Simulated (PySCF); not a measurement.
Gas-phase reaction: 3 Si(NH₂)₄ → 5 NH₃ + 2 N₂ + 3 H₂SiNH

Energies from PySCF, thermal terms from the rigid-rotor harmonic-oscillator model, ideal gas at 1 bar. † marks an energy on the PBE0/def2-TZVP geometry and frequencies; other levels use their own. MP2 freezes the core. All species are closed-shell singlets. Si(NH₂)₄, H₂SiNH: computed as isolated molecules; such fragments, hydroxides, amides, oligomers or adducts are transient or little studied in the gas. MP2 isn't extrapolated to the basis-set limit; its ΔH°(298 K) is 1216.2 kJ in def2-SVP and 1389.7 kJ in def2-TZVPP. The harmonic model lacks anharmonicity and excited electronic states, which grow with temperature; levels with a mode under 35 cm⁻¹ are left out. Internal rotation in Si(NH₂)₄ is treated as a harmonic vibration of one conformer, which makes the entropy rough.

```json
[
 {"level": "BLYP/def2-TZVP†", "ΔE electronic, kJ": "1216", "ΔH°(298 K), kJ": "1118", "ΔS°(298 K), J/K": "1074", "ΔG°(1400 K), kJ": "-307"},
 {"level": "HF/def2-TZVP†", "ΔE electronic, kJ": "1404", "ΔH°(298 K), kJ": "1306", "ΔS°(298 K), J/K": "1074", "ΔG°(1400 K), kJ": "-119"},
 {"level": "M06-2X/def2-TZVP†", "ΔE electronic, kJ": "1585", "ΔH°(298 K), kJ": "1487", "ΔS°(298 K), J/K": "1074", "ΔG°(1400 K), kJ": "63"},
 {"level": "MP2/def2-SVP†", "ΔE electronic, kJ": "1314", "ΔH°(298 K), kJ": "1216", "ΔS°(298 K), J/K": "1074", "ΔG°(1400 K), kJ": "-208"},
 {"level": "MP2/def2-TZVPP†", "ΔE electronic, kJ": "1488", "ΔH°(298 K), kJ": "1390", "ΔS°(298 K), J/K": "1074", "ΔG°(1400 K), kJ": "-35"},
 {"level": "PBE/def2-TZVP†", "ΔE electronic, kJ": "1395", "ΔH°(298 K), kJ": "1297", "ΔS°(298 K), J/K": "1074", "ΔG°(1400 K), kJ": "-127"},
 {"level": "PBE0/def2-SVP†", "ΔE electronic, kJ": "1500", "ΔH°(298 K), kJ": "1402", "ΔS°(298 K), J/K": "1074", "ΔG°(1400 K), kJ": "-22"},
 {"level": "PBE0/def2-TZVP", "ΔE electronic, kJ": "1523", "ΔH°(298 K), kJ": "1425", "ΔS°(298 K), J/K": "1074", "ΔG°(1400 K), kJ": "1"},
 {"level": "LDA/def2-TZVP†", "ΔE electronic, kJ": "1772", "ΔH°(298 K), kJ": "1674", "ΔS°(298 K), J/K": "1074", "ΔG°(1400 K), kJ": "249"},
 {"level": "ωB97M-V/def2-TZVP†", "ΔE electronic, kJ": "1519", "ΔH°(298 K), kJ": "1421", "ΔS°(298 K), J/K": "1074", "ΔG°(1400 K), kJ": "-4"},
 {"level": "ωB97X-V/def2-TZVP†", "ΔE electronic, kJ": "1526", "ΔH°(298 K), kJ": "1428", "ΔS°(298 K), J/K": "1074", "ΔG°(1400 K), kJ": "3"}
]
```
ΔH° is lowest at BLYP/def2-TZVP† and highest at LDA/def2-TZVP†. No reference value is set beside these.
